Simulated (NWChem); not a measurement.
|  | SMILES | formula | geometry optimised at |
|---|---|---|---|
| A | FC1COC=1 | C3H3FO | B3LYP/6-31G* (spherical d) |
| B | CO[Si]O | CH4O2Si, singlet | PBE0/def2-SVP |
| C | O=C[C@H](F)[SiH3] | C2H5FOSi | PBE0/def2-SVP |
| D | F/C=C(/[SiH3])Cl | C2H4ClFSi | PBE0/def2-SVP |

Task: Rank by dipole moment, lowest first, as NWChem gives it at r2SCAN/6-31G*. Flexible species stand in one conformer each, which need not be the lowest.

Result: A (0.52 D), C (1.28 D), D (1.96 D), B (2.28 D)
